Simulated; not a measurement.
## S on Au(111): change of the work function

Aim: the work function of Au(111) at several coverages of S (fcc site), and the dipole that each adsorbate carries.

Method: plane-wave DFT, PBE, built-in PAW.

Most raw output is cut from this account.

## 1. The structure

The cell holds 4 atoms: 4 Au. Cell: a = 2.885 Å, b = 2.885 Å, c = 25.067 Å, α = 90.0°, β = 90.0°, γ = 60.0°. Vacuum lies along c.

## 2. The clean slab

The bare slab comes first, as the zero from which every change is counted. The two lowest layers are held at bulk places and the upper ones relax. The dipole correction removes the false field that a one-sided slab makes across the periodic vacuum, so each face gets a flat vacuum level of its own.

Contents of input.yaml:

```yaml
crystal:
  lattice:
    - [2.8849956672, 0.0, 0.0]
    - [1.4424978336, 2.4984795376, 0.0]
    - [0.0, 0.0, 25.0667672949]
  atoms:
    - { symbol: Au, position: [0.0, 0.0, 0.3590411118] }
    - { symbol: Au, position: [0.3333333333, 0.3333333333, 0.4530137039] }
    - { symbol: Au, position: [0.6666666667, 0.6666666667, 0.5469862961] }
    - { symbol: Au, position: [0.0, 0.0, 0.6409588882] }
kpoints:
  mp_grid: { grid: [12, 12, 1] }
hamiltonian:
  xc: pbe
scf:
  occupations: { method: fermi_dirac, width: 0.1 }
  convergence: { dr2_threshold: 1.0e-08 }
efield:
  axis: 3
  dipole_correction: true
  ramp_position: 0.97
  ramp_width: 0.06
relax:
  f_tol: 0.02
  max_steps: 60
  constraints: [{ sites: [0, 1] }]
output:
  write_potential: true
  write_density: true
  volumetric_format: npy
```

Launch:

```
$ dft run input.yaml --threads 4 --pin off --max-ram 6144MiB --backend cpu --events-out ev --progress --plain --runs-dir out
```

The job ended after 11 s (4 threads of Intel Xeon 6975P-C (Granite Rapids), shared host; peak memory 0.6 GiB; 37 s of CPU time).

The steps of the relaxation:

| step | energy less that of the first step (eV) | largest force component (eV/Å) |
| --- | --- | --- |
| 1 | 0.0000 | 0.4529 |
| 2 | -0.0379 | 0.1601 |
| 3 | -0.0404 | 0.0334 |
| 4 | -0.0405 | 0.0003 |

The run keeps the 6 symmetry operations that it works with, so distortions that break them were not tested.

The atoms that moved most (Å):

| atom | dx | dy | dz | length |
| --- | --- | --- | --- | --- |
| Au4 | 0.000 | 0.000 | 0.225 | 0.225 |
| Au3 | 0.000 | 0.000 | 0.081 | 0.081 |

The relaxed structure:

```xyz
4
Lattice="2.8850 0.0000 0.0000 1.4425 2.4985 0.0000 0.0000 0.0000 25.0668" Properties=species:S:1:pos:R:3
Au    0.0000    0.0000    9.0000
Au    1.4425    0.8328   11.3556
Au    2.8850    1.6657   13.7926
Au    0.0000    0.0000   16.2921
```

Numbers from this step:

```yaml
energy_at_zero_smearing: -52596.6482 eV
work_function_upper_face: 5.161 eV
work_function_lower_face: 5.089 eV
dipole_along_the_normal: -0.002857 e·Å
step_between_the_vacuum_levels: 0.07172 eV
```

Running mean over 2.356 Å of the planar mean; the ramp of the sawtooth is left out. Table of electron's electrostatic potential energy less the Fermi level by z:

| z (Å) | electron's electrostatic potential energy less the Fermi level (eV) |
| --- | --- |
| 3.5 | 5.09 |
| 4.0 | 5.09 |
| 4.5 | 5.09 |
| 5.0 | 5.09 |
| 5.5 | 5.07 |
| 6.0 | 5.03 |
| 6.5 | 4.84 |
| 7.0 | 4.02 |
| 7.5 | 1.06 |
| 8.0 | -3.47 |
| 8.5 | -7.10 |
| 9.0 | -8.30 |
| 9.5 | -8.57 |
| 10.0 | -8.66 |
| 10.5 | -8.70 |
| 11.0 | -8.73 |
| 11.5 | -8.66 |
| 12.0 | -8.28 |
| 12.5 | -8.00 |
| 13.0 | -8.13 |
| 13.5 | -8.52 |
| 14.0 | -8.47 |
| 14.5 | -7.78 |
| 15.0 | -7.31 |
| 15.5 | -7.54 |
| 16.0 | -8.13 |
| 16.5 | -7.87 |
| 17.0 | -5.77 |
| 17.5 | -1.46 |
| 18.0 | 2.69 |
| 18.5 | 4.60 |
| 19.0 | 5.02 |
| 19.5 | 5.13 |
| 20.0 | 5.15 |
| 20.5 | 5.16 |
| 21.0 | 5.16 |
| 21.5 | 5.16 |
| 22.0 | 5.16 |

The relaxation took 4 steps and lowered the energy by 0.040 eV; the largest force on the free atoms ends at 3.3e-4 eV/Å.

The work function of the upper face is 5.16 eV.

## 3. Adsorbate added, k-mesh 6×6×1, coverage 0.25 ML

System of this step: Au16S (S/Au(111)). The cell holds 17 atoms: 16 Au and 1 S. Its edges and angles: a = 5.770 Å, b = 5.770 Å, c = 27.133 Å, α = 90.0°, β = 90.0°, γ = 60.0°. Vacuum lies along c.

The clean slab as it ended is repeated in the plane and the adsorbate is set on one face; the cell's size fixes the coverage, and the k-mesh shrinks with it to keep the sampling density about even. Adsorbate and upper layers relax, since the dipole depends on the height.

Contents of input.yaml:

```yaml
crystal:
  lattice:
    - [5.7699913344, 0.0, 0.0]
    - [2.8849956672, 4.9969590752, 0.0]
    - [0.0, 0.0, 27.1325818806]
  atoms:
    - { symbol: Au, position: [0.0, 0.0, 0.3317045182] }
    - { symbol: Au, position: [0.1666666667, 0.1666666667, 0.4185222456] }
    - { symbol: Au, position: [0.3333333333, 0.3333333333, 0.5083406592] }
    - { symbol: Au, position: [0.0, 0.0, 0.6004621778] }
    - { symbol: Au, position: [0.0, 0.5, 0.3317045182] }
    - { symbol: Au, position: [0.1666666667, 0.6666666667, 0.4185222456] }
    - { symbol: Au, position: [0.3333333333, 0.8333333333, 0.5083406592] }
    - { symbol: Au, position: [0.0, 0.5, 0.6004621778] }
    - { symbol: Au, position: [0.5, 0.0, 0.3317045182] }
    - { symbol: Au, position: [0.6666666667, 0.1666666667, 0.4185222456] }
    - { symbol: Au, position: [0.8333333333, 0.3333333333, 0.5083406592] }
    - { symbol: Au, position: [0.5, 0.0, 0.6004621778] }
    - { symbol: Au, position: [0.5, 0.5, 0.3317045182] }
    - { symbol: Au, position: [0.6666666667, 0.6666666667, 0.4185222456] }
    - { symbol: Au, position: [0.8333333333, 0.8333333333, 0.5083406592] }
    - { symbol: Au, position: [0.5, 0.5, 0.6004621778] }
    - { symbol: S, position: [0.1666666667, 0.1666666667, 0.6682954818] }
kpoints:
  mp_grid: { grid: [6, 6, 1] }
hamiltonian:
  xc: pbe
scf:
  occupations: { method: fermi_dirac, width: 0.1 }
  convergence: { dr2_threshold: 1.0e-08 }
efield:
  axis: 3
  dipole_correction: true
  ramp_position: 0.97
  ramp_width: 0.06
relax:
  f_tol: 0.02
  max_steps: 60
  constraints: [{ sites: [0, 1, 4, 5, 8, 9, 12, 13] }]
output:
  dos: { projected: true, e_range: [-8, 4] }
  write_potential: true
  write_density: true
  volumetric_format: npy
  elf: true
```

Elapsed: 1.9 min, on 4 threads; peak memory 3.4 GiB; 7.1 min of CPU time.

The steps of the relaxation:

| step | energy less that of the first step (eV) | largest force component (eV/Å) |
| --- | --- | --- |
| 1 | 0.0000 | 0.7933 |
| 2 | -0.0972 | 1.2181 |
| 3 | -0.2361 | 0.3023 |
| 4 | -0.2430 | 0.0267 |
| 5 | -0.2433 | 0.0054 |

The run keeps the 6 symmetry operations that it works with, so distortions that break them were not tested.

The atoms that moved most (Å):

| atom | dx | dy | dz | length |
| --- | --- | --- | --- | --- |
| Au15 | 0.000 | 0.000 | 0.223 | 0.223 |
| Au16 | 0.000 | 0.000 | -0.214 | 0.214 |
| Au4 | -0.052 | -0.030 | 0.113 | 0.128 |
| Au8 | 0.000 | 0.060 | 0.113 | 0.128 |
| Au12 | 0.052 | -0.030 | 0.113 | 0.128 |
| S17 | 0.000 | 0.000 | -0.076 | 0.076 |
| Au7 | 0.000 | 0.015 | -0.026 | 0.030 |
| Au3 | -0.013 | -0.008 | -0.026 | 0.030 |

The relaxed structure:

```
Au S
1.0
     5.76999    0.00000    0.00000
     2.88500    4.99696    0.00000
     0.00000    0.00000   27.13258
Au S
16 1
Direct
  0.00000 0.00000 0.33170
  0.16667 0.16667 0.41852
  0.33180 0.33180 0.50739
  0.99396 0.99396 0.60461
  0.00000 0.50000 0.33170
  0.16667 0.66667 0.41852
  0.33180 0.83640 0.50739
  0.99396 0.51207 0.60461
  0.50000 0.00000 0.33170
  0.66667 0.16667 0.41852
  0.83640 0.33180 0.50739
  0.51207 0.99396 0.60461
  0.50000 0.50000 0.33170
  0.66667 0.66667 0.41852
  0.83333 0.83333 0.51655
  0.50000 0.50000 0.59257
  0.16667 0.16667 0.66550
```

This step gave:

```yaml
energy_at_zero_smearing: -211289.0039 eV
work_function_upper_face: 5.315 eV
work_function_lower_face: 5.134 eV
dipole_along_the_normal: -0.02884 e·Å
step_between_the_vacuum_levels: 0.1810 eV
```

Running mean over 2.356 Å of the planar mean; the ramp of the sawtooth is left out. The electron's electrostatic potential energy less the Fermi level by z:

| z (Å) | electron's electrostatic potential energy less the Fermi level (eV) |
| --- | --- |
| 3.5 | 5.13 |
| 4.0 | 5.13 |
| 4.5 | 5.13 |
| 5.0 | 5.13 |
| 5.5 | 5.12 |
| 6.0 | 5.07 |
| 6.5 | 4.89 |
| 7.0 | 4.06 |
| 7.5 | 1.11 |
| 8.0 | -3.42 |
| 8.5 | -7.04 |
| 9.0 | -8.26 |
| 9.5 | -8.53 |
| 10.0 | -8.63 |
| 10.5 | -8.69 |
| 11.0 | -8.72 |
| 11.5 | -8.63 |
| 12.0 | -8.15 |
| 12.5 | -7.68 |
| 13.0 | -7.79 |
| 13.5 | -8.33 |
| 14.0 | -8.46 |
| 14.5 | -7.91 |
| 15.0 | -7.42 |
| 15.5 | -7.63 |
| 16.0 | -8.32 |
| 16.5 | -8.54 |
| 17.0 | -7.28 |
| 17.5 | -3.76 |
| 18.0 | 0.243 |
| 18.5 | 2.53 |
| 19.0 | 3.62 |
| 19.5 | 4.54 |
| 20.0 | 5.12 |
| 20.5 | 5.28 |
| 21.0 | 5.31 |
| 21.5 | 5.31 |
| 22.0 | 5.31 |
| 22.5 | 5.32 |
| 23.0 | 5.32 |
| 23.5 | 5.32 |
| 24.0 | 5.32 |

The density of states has structure finer than the step of the table below, so its rows give means over 0.5 eV, whole bins alone (the curve runs from -8 to 1.98 eV). Peaks (eV: height): -4.78: 52.9, -4.72: 56.7, -4.54: 52.8, -4.30: 56.7, -4.00: 74.8, -3.61: 64.9, -3.28: 64.8.

The density of states by energy, zero at the Fermi level; means over each step:

| energy (eV) | density of states (states/eV a cell) |
| --- | --- |
| -7.5 | 2.91 |
| -7.0 | 7.81 |
| -6.5 | 18.5 |
| -6.0 | 28.9 |
| -5.5 | 24.1 |
| -5.0 | 29.7 |
| -4.5 | 39.0 |
| -4.0 | 36.8 |
| -3.5 | 34.3 |
| -3.0 | 35.7 |
| -2.5 | 36.0 |
| -2.0 | 32.5 |
| -1.5 | 9.82 |
| -1.0 | 8.16 |
| -0.5 | 5.07 |
| 0.0 | 5.97 |
| 0.5 | 4.60 |
| 1.0 | 5.24 |
| 1.5 | 5.16 |

Projected DOS per atom over height of the atomic layer and energy from the Fermi level. Layers: Au4 Au4 Au4 Au4 S from below.

Ten even steps from '_' (0.06 states/eV) to '@' (3.05 states/eV), each cell a mean:
```
__________
________..
__________
________..
__..____..
________::
______..==
........::
++++++--..
@@%%##++..
%%++**%%..
##==####..
##==++##..
@@%%####..
**######::
==++##**--
--====**::
++##**==::
::++==--..
..::....__
__________
__________
```
Columns: height of the atomic layer (Å) from 9 to 18.1 (not evenly spaced); rows upwards: energy from the Fermi level (eV) from -7.96 to 1.95.

ELF in the ca plane at fractional y = 0.167, with atoms of Au and S within 0.2 Å of it. It is the smooth field of the valence electrons, not physical close to the nuclei.

Ten even steps from '0' (0.00) to '9' (0.90), each cell a mean:
```
43212222222344321234432467653100000000000000
43212222222344321234432222221000000000000000
32223443222333221123332210000000000000000000
22235665422222211122222100000000000000000000
22235776422222111112221100000000000000000000
22235676422222111112221100000000000000000000
22224555322222211122332110000000000000000000
33222332222344321233432211110000000000000000
43212222122444321234432344432100000000000000
33222333222344321233323678875210000000000000
22224555322223211122236889997410000000000000
22235676422222210111247635998520000000000000
22235776422222110011247403998520000000000000
22235665422222211112237768998520000000000000
32223443222233321123324799986310000000000000
```
Columns run along c (16.0 Å, from fractional 0.34 to 0.93 of the cell), rows up along a (5.8 Å). Atoms in or near the plane, at fractional coordinates: Au at (0.42, 0.17), Au at (0.42, 0.67), S at (0.67, 0.17).

Electrostatic potential energy in the ca plane at fractional y = 0.167, with atoms of Au and S within 0.2 Å of it. With pseudopotentials it is smooth inside the atoms' cores, unlike the true potential.

Ten even steps from '0' (-39 eV) to '9' (9 eV), each cell a mean:
```
47899888998634689875468999999999999999999999
47898888998644689875468999999999999999999999
78887435898766899987679999999999999999999999
89973000589988999998899999999999999999999999
99861000389999999999999999999999999999999999
99861000389999999999999999999999999999999999
88985113689888899987789999999999999999999999
57898767898755789875578999999999999999999999
47899888998633689875468999999999999999999999
57898767898755789986678888999999999999999999
88985113689877899988887534699999999999999999
99861000389999999999985111389999999999999999
99860000389999999999985122279999999999999999
89872000589888999998886211589999999999999999
78887445898766899987778766899999999999999999
```
Columns run along c (16.0 Å, from fractional 0.34 to 0.93 of the cell; values clipped at the 3rd and 97th percentile), rows up along a (5.8 Å). Atoms in or near the plane, at fractional coordinates: Au at (0.42, 0.17), Au at (0.42, 0.67), S at (0.67, 0.17).

Valence density in the ca plane at fractional y = 0.167, with atoms of Au and S within 0.2 Å of it. It is the smooth field of the valence electrons, not physical close to the nuclei.

Ten steps, logarithmic in the rise over the least value, from '0' (0 e/Å³) to '9' (13 e/Å³), each cell a mean:
```
53212222212455421234543221100000000000000000
53212222212455421235542110000000000000000000
33223554322344321233432100000000000000000000
22236887522222211122221000000000000000000000
21247998631111111112211000000000000000000000
22247998631122111112211000000000000000000000
32235776422233211123321100000000000000000000
43222343222344321234442100000000000000000000
53212222112455421235542211000000000000000000
43222343222455321234433332210000000000000000
32235776422233211122333444320000000000000000
22247998632222111111224444431000000000000000
21247998632122110111224424431000000000000000
22236887522222211112233444421000000000000000
43223554322344321123333343210000000000000000
```
Columns run along c (16.0 Å, from fractional 0.34 to 0.93 of the cell), rows up along a (5.8 Å). Atoms in or near the plane, at fractional coordinates: Au at (0.42, 0.17), Au at (0.42, 0.67), S at (0.67, 0.17).

The relaxation took 5 steps and lowered the energy by 0.24 eV; the largest force on the free atoms ends at 0.0054 eV/Å.

By hand: a sheet of dipoles makes a step −p/(ε₀A) in the electron's potential. With e/ε₀ = 180.95 V·Å, p = -0.02884 e·Å and A = 28.83 Å², that is −180.95 × (-0.02884) / 28.83 = +0.181 eV, and the two vacuum levels of the run differ by +0.181 eV.

The covered face has 5.32 eV, +0.15 eV against the clean one; the bare back face has moved by +0.04 eV, a measure of how thin the slab is.

## 4. The covered slab, k-mesh 12×12×1, coverage 1 ML

System of this step: Au4S (S/Au(111)). The cell holds 5 atoms: 4 Au and 1 S. Its edges and angles: a = 2.885 Å, b = 2.885 Å, c = 27.133 Å, α = 90.0°, β = 90.0°, γ = 60.0°. Vacuum lies along c.

Another coverage, to see how the dipoles act on each other as their distance changes.

input.yaml, the sections that differ from step 3:

```yaml
crystal:
  lattice:
    - [2.8849956672, 0.0, 0.0]
    - [1.4424978336, 2.4984795376, 0.0]
    - [0.0, 0.0, 27.1325818806]
  atoms:
    - { symbol: Au, position: [0.0, 0.0, 0.3317045182] }
    - { symbol: Au, position: [0.3333333333, 0.3333333333, 0.4185222456] }
    - { symbol: Au, position: [0.6666666667, 0.6666666667, 0.5083406592] }
    - { symbol: Au, position: [0.0, 0.0, 0.6004621778] }
    - { symbol: S, position: [0.3333333333, 0.3333333333, 0.6682954818] }
kpoints:
  mp_grid: { grid: [12, 12, 1] }
relax:
  f_tol: 0.02
  max_steps: 60
  constraints: [{ sites: [0, 1] }]
output:
  write_potential: true
  write_density: true
  volumetric_format: npy
# hamiltonian, scf, efield: as in step 3
```

The job ended after 13 s (4 threads; peak memory 0.63 GiB; 49 s of CPU time).

Relaxation path:

| step | energy less that of the first step (eV) | largest force component (eV/Å) |
| --- | --- | --- |
| 1 | 0.0000 | 1.8386 |
| 2 | -0.1778 | 0.7723 |
| 3 | -0.2594 | 0.1802 |
| 4 | -0.2658 | 0.0088 |

The run keeps the 6 symmetry operations that it works with, so distortions that break them were not tested.

The atoms that moved most (Å):

| atom | dx | dy | dz | length |
| --- | --- | --- | --- | --- |
| S5 | 0.000 | 0.000 | 0.368 | 0.368 |
| Au4 | 0.000 | 0.000 | -0.026 | 0.026 |
| Au3 | 0.000 | 0.000 | 0.024 | 0.024 |

Final coordinates:

```
Au S
1.0
     2.88500    0.00000    0.00000
     1.44250    2.49848    0.00000
     0.00000    0.00000   27.13258
Au S
4 1
Direct
  0.00000 0.00000 0.33170
  0.33333 0.33333 0.41852
  0.66667 0.66667 0.50924
  0.00000 0.00000 0.59951
  0.33333 0.33333 0.68184
```

Numbers from this step:

```yaml
energy_at_zero_smearing: -53497.7874 eV
work_function_upper_face: 5.546 eV
work_function_lower_face: 5.226 eV
dipole_along_the_normal: -0.01278 e·Å
step_between_the_vacuum_levels: 0.3208 eV
```

Running mean over 2.356 Å of the planar mean; the ramp of the sawtooth is left out. Electron's electrostatic potential energy less the Fermi level against z:

z (Å), electron's electrostatic potential energy less the Fermi level (eV) and a bar from the least value:
```
        4       5.23 #############################
        5       5.22 #############################
        6       5.16 #############################
        7       4.15 ###########################
        8      -3.34 ###########
        9      -8.19 #
       10      -8.58 
       11      -8.69 
       12      -8.12 #
       13      -7.90 ##
       14      -8.49 
       15      -7.80 ##
       16      -8.52 
       17      -8.32 #
       18      -5.48 #######
       19      -3.12 ############
       20       2.86 ########################
       21       5.42 ##############################
       22       5.54 ##############################
       23       5.55 ##############################
       24       5.55 ##############################
```

The relaxation took 4 steps and lowered the energy by 0.27 eV; the largest force on the free atoms ends at 0.0088 eV/Å.

The covered face has 5.55 eV, +0.39 eV against the clean one; the bare back face has moved by +0.14 eV, a measure of how thin the slab is.

## 5. Work function against coverage

This step: plane-wave DFT, PBE, built-in PAW; work function against coverage.

The runs are now put side by side.

Numbers from this step:

```
work function of the clean face     : 5.161 eV
largest change of the work function : 0.3854 eV
```

The work function of the covered face by coverage:

| coverage (adsorbates/nm²) | work function of the covered face (eV) |
| --- | --- |
| 0.00 | 5.16 |
| 3.47 | 5.32 |
| 13.87 | 5.55 |

The dipole per adsorbate comes from the change of the cell's dipole. Coverage, by row:

| coverage (1/nm²) | coverage (ML) | work function (eV) | change (eV) | dipole per adsorbate, positive end outwards (debye) | mean height of the added atoms over the highest substrate atom (Å) |
| --- | --- | --- | --- | --- | --- |
| 3.468 | 0.25 | 5.315 | 0.154 | -0.084 | 1.652 |
| 13.87 | 1 | 5.546 | 0.3854 | -0.048 | 2.234 |

## 6. What came out

| Property | Result |
| --- | --- |
| work function of the clean face | 5.16 eV |
| work function at 0.25 ML | 5.32 eV |
| work function at 1 ML | 5.55 eV |
| dipole per adsorbate at 0.25 ML, positive end outwards | -0.08 D |

In words: S raises the work function of Au(111) at the lowest coverage, by 0.15 eV: the adsorbate layer has its negative end outwards. At the highest coverage the adsorbates are pressed to about 2.9 Å, closer than unbonded atoms of this kind usually come, so a real layer may not reach it. The slab has 4 layers, at the tabulated experimental lattice constant, one starting site was run, and quantum-size effects of a slab this thin can reach one or two tenths of an eV.

[Logs are printed without paths, hosts, clocks, repeated set-up lines and the standing remarks that a program may print on its own settings, such as how far it seeks lower states.]

[Hosts, paths, dates, database ids (printed as entryN), source tags and the programs' standing remarks are cut or masked in the printed files.]

[Maps of the electrostatic potential energy from the program leave out the sawtooth potential of an applied field or a dipole correction, so their vacuum need not be flat; planar profiles and work functions include it.]
